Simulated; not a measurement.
Breaking a bond: GeH, doublet.

- ROHF/cc-pVDZ
- UHF/cc-pVDZ
- UCCSD = CCSD on UHF/cc-pVDZ, cores with 3d frozen
- UCCSD(T) = CCSD(T) on UHF/cc-pVDZ, cores with 3d frozen
- CASSCF(5,5)/cc-pVDZ
- MRCISD+Q = FIC MRCISD+Q on CASSCF(5,5)/cc-pVDZ, cores with 3d frozen
- NEVPT2 = SC NEVPT2 on CASSCF(5,5)/cc-pVDZ, cores with 3d frozen
- NEVPT4(SD) = FIC NEVPT4(SD) on CASSCF(5,5)/cc-pVDZ, cores with 3d frozen
- UCCSDT = unnamed code with CCSDT on UHF/cc-pVDZ, cores with 3d frozen
- UCCSDT(Q) = unnamed code with CCSDT(Q) on UHF/cc-pVDZ, cores with 3d frozen
- UKS-BLYP = unrestricted BLYP/cc-pVDZ
- UKS-PBE0 = unrestricted PBE0/cc-pVDZ
- UKS-PBE = unrestricted PBE/cc-pVDZ run with an electronic-structure code
- FCI = full CI/cc-pVDZ, cores with 3d frozen

All curves are set to zero at 1.60 Å and compared with full CI in the same basis at 1.60, 1.63, 1.69, 1.77, 1.88, 1.97, 2.15, 2.44, 2.64, 2.83, 3.21, 3.59, 3.88, 4.29, 4.82, 5.69, 6.43 Å.

**Question.** Which method stays most parallel to full CI over these points, and which least?

**Answer.** UCCSDT(Q) has the smallest spread and ROHF the largest. In order (kcal/mol): UCCSDT(Q) 0.23, UCCSDT 0.30, MRCISD+Q 0.66, NEVPT4(SD) 1.19, UCCSD(T) 1.93, NEVPT2 2.70, UCCSD 3.01, CASSCF(5,5) 4.70, UKS-PBE0 4.71, UKS-PBE 5.77, UKS-BLYP 8.72, UHF 21.08, ROHF 24.57.

Errors against full CI at some of the points (kcal/mol):

```csv
method,1.97 Å,2.44 Å,3.21 Å,3.88 Å,6.43 Å
UCCSDT(Q),0.0,0.0,0.0,0.0,-0.2
UCCSDT,0.0,0.1,0.1,0.0,-0.2
MRCISD+Q,0.0,-0.1,-0.5,-0.6,-0.7
NEVPT4(SD),-0.2,-0.5,-0.9,-1.1,-1.2
UCCSD(T),0.1,0.8,1.3,0.1,-0.3
NEVPT2,-0.9,-1.7,-2.3,-2.6,-2.7
UCCSD,0.4,1.7,1.3,-0.3,-0.7
"CASSCF(5,5)",-1.6,-3.3,-4.3,-4.6,-4.7
UKS-PBE0,0.5,3.6,4.0,3.4,3.2
UKS-PBE,-1.5,-0.7,3.1,4.0,4.1
UKS-BLYP,-2.3,-2.6,1.5,4.2,5.8
UHF,2.8,0.2,-13.3,-16.5,-17.1
ROHF,2.9,9.9,24.6,20.4,19.5
```

The unrestricted determinant behind UHF, UCCSD, UCCSD(T), UCCSDT, UCCSDT(Q) is spin-contaminated at 2.15 to 6.43 Å (<S²> up to 1.8, against 0.75 for a pure doublet). The unrestricted determinant behind UKS-BLYP, UKS-PBE is spin-contaminated at 2.83 to 6.43 Å (<S²> up to 1.8, against 0.75 for a pure doublet). The unrestricted determinant behind UKS-PBE0 is spin-contaminated at 2.64 to 6.43 Å (<S²> up to 1.8, against 0.75 for a pure doublet).
